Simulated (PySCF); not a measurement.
Gas-phase reaction: 2 ZrCl₃OH + H₂O₂ ⇌ 2 ZrO₂ + 2 H₂ + 3 Cl₂

Method: PySCF energies (xtb for GFN2) plus ideal-gas RRHO corrections (1 bar). † marks an energy on the PBE0/def2-TZVP geometry and frequencies; other levels use their own. MP2 freezes the core. All species are closed-shell singlets. B3LYP is the form with VWN-RPA correlation. Zr: scalar-relativistic def2 core potential, no spin-orbit coupling. ZrCl₃OH: computed as isolated molecules; such fragments, hydroxides, amides, oligomers or adducts are transient or little studied in the gas. MP2 isn't extrapolated to the basis-set limit. Warning, point group unlike the PBE0 one: H₂O₂ (GFN2-xTB).

```json
[
 {"level": "B3LYP/def2-TZVP†", "ΔH°(298 K), kJ": "[?]"},
 {"level": "GFN2-xTB", "ΔH°(298 K), kJ": "2026"},
 {"level": "M06-2X/def2-TZVP†", "ΔH°(298 K), kJ": "1641"},
 {"level": "MP2/def2-TZVPP†", "ΔH°(298 K), kJ": "1539"},
 {"level": "PBE/def2-TZVP†", "ΔH°(298 K), kJ": "1465"},
 {"level": "PBE0/def2-QZVP†", "ΔH°(298 K), kJ": "[?]"},
 {"level": "ωB97M-V/def2-TZVP†", "ΔH°(298 K), kJ": "[?]"}
]
```

What belongs in the gaps?


- B3LYP/def2-TZVP†, ΔH°(298 K), kJ: 1541
- PBE0/def2-QZVP†, ΔH°(298 K), kJ: 1598
- ωB97M-V/def2-TZVP†, ΔH°(298 K), kJ: 1632
